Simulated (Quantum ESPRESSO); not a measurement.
Rb2LiTlCl6, space group Fm-3m (No. 225):

```
LiRb2TlCl6
1.0
    0.00000     5.22680     5.22680
    5.22680     0.00000     5.22680
    5.22680     5.22680     0.00000
Rb Li Tl Cl
2 1 1 6
Direct
  0.75000   0.75000   0.75000
  0.25000   0.25000   0.25000
  0.50000   0.50000   0.50000
  0.00000   0.00000   0.00000
  0.74907   0.25093   0.25093
  0.25093   0.74907   0.74907
  0.25093   0.74907   0.25093
  0.74907   0.25093   0.74907
  0.25093   0.25093   0.74907
  0.74907   0.74907   0.25093
```
The geometry is a computed Materials Project entry, not a measured one. It is Rb2LiTlCl6 in Fm-3m; whether this form has been observed was not checked. Stability against distortions was not tested.

| site | Wyckoff letter | site symmetry |
|---|---|---|
| Rb | c | -43m |
| Li | b | m-3m |
| Tl | a | m-3m |
| Cl | e | 4mm |

Cores are frozen. Against all-electron runs on small test molecules, this scheme's |Vzz| missed by −3 to −9 % on Cl.

Task: Where does symmetry force the field gradient to vanish or to be axial, and what does PBE PAW (JTH datasets; density from pw.x of a modified build of Quantum ESPRESSO, gradients reconstructed from it by a script) give?

Result: 
```json
[
 {"site": "Rb", "by symmetry": "vanishes (cubic site)", "Vzz (a.u.)": "0", "η_Q": "–"},
 {"site": "Li", "by symmetry": "vanishes (cubic site)", "Vzz (a.u.)": "0", "η_Q": "–"},
 {"site": "Tl", "by symmetry": "vanishes (cubic site)", "Vzz (a.u.)": "0", "η_Q": "–"},
 {"site": "Cl", "by symmetry": "axial, η = 0 (an axis of order 3 or more)", "Vzz (a.u.)": "1.536", "η_Q": "0.00"}
]
```
